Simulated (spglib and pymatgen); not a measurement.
## BaLiGe2 in Pnma

Space group Pnma (No. 62); a = 7.441 Å, b = 4.656 Å, c = 11.911 Å, α = 90.00°, β = 90.00°, γ = 90.00°

| atom | site | symmetry | x | y | z |
|---|---|---|---|---|---|
| Ba | 4c | .m. | 0.1347 | 0.2500 | 0.1399 |
| Li | 4c | .m. | 0.1157 | 0.2500 | 0.4371 |
| Ge | 4c | .m. | 0.0340 | 0.2500 | 0.6606 |
| Ge | 4c | .m. | 0.2016 | 0.2500 | 0.8464 |

How many optical modes are there at Γ, of which symmetry, and which show in IR and Raman spectra?

Point group mmm, 16 atoms in the primitive cell, 48 modes. Γ = 8Ag + 4B1g + 8B2g + 4B3g + 4Au + 8B1u + 4B2u + 8B3u. Acoustic: B1u + B2u + B3u. IR active: 7B1u + 3B2u + 7B3u. Raman active: 8Ag + 4B1g + 8B2g + 4B3g. Silent: 4Au. (Labels as in phonopy's character tables, standard setting.)

The structure is the DFT-relaxed one (GGA, GGA+U or r2SCAN) of Materials Project entry mp-13140. By spglib and pymatgen, symprec 0.01 Å.
